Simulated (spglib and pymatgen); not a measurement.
Total pair distribution g(r) of the ideal crystal, all pairs weighted alike, broadened by a Gaussian of σ = 0.08 Å:

(r (Å), g(r)): (1.6, 0.00); (1.7, 0.04); (1.8, 0.57); (1.9, 1.73); (2.0, 1.82); (2.1, 1.51); (2.2, 0.49); (2.3, 0.04); (2.4, 0.00); (2.5, 0.04); (2.6, 0.61); (2.7, 2.39); (2.8, 4.01); (2.9, 3.48); (3.0, 1.52); (3.1, 0.25); (3.2, 0.01); (3.3, 0.14); (3.4, 0.91); (3.5, 1.28); (3.6, 0.38); (3.7, 0.06); (3.8, 0.22); (3.9, 0.74); (4.0, 1.56); (4.1, 0.95); (4.2, 0.27); (4.3, 0.31); (4.4, 1.42); (4.5, 2.17); (4.6, 0.96); (4.7, 0.37); (4.8, 1.71); (4.9, 3.44); (5.0, 2.27); (5.1, 0.46); (5.2, 0.03); (5.3, 0.00); (5.4, 0.01); (5.5, 0.18); (5.6, 1.26); (5.7, 1.81); (5.8, 0.63); (5.9, 0.69); (6.0, 1.46)

Q: Which structure gives this pair distribution?
(A) Sr2TiMnO6, I4/m (No. 87), a = b = 5.5074 Å, c = 7.7917 Å, α = β = γ = 90.00°
(B) Sr2TiMnO6, Fm-3m (No. 225), a = b = c = 7.7865 Å, α = β = γ = 90.00°
(C) Sr2ZrMnO6, Fm-3m (No. 225), a = b = c = 8.0264 Å, α = β = γ = 90.00°
(D) Sr2ZrTiO6, I4/m (No. 87), a = b = 5.7199 Å, c = 8.1723 Å, α = β = γ = 90.00°

A: C, Sr2ZrMnO6, Fm-3m (No. 225), a = b = c = 8.0264 Å, α = β = γ = 90.00°

Other candidates: Sr2TiMnO6, DFT-relaxed, Materials Project mp-1206645; Sr2TiMnO6, DFT-relaxed, Materials Project mp-1218686; Sr2ZrTiO6, DFT-relaxed, Materials Project mp-1080028.

Structure: Materials Project mp-1080730, relaxed with DFT. (spglib and pymatgen; tolerance 0.01 Å.)
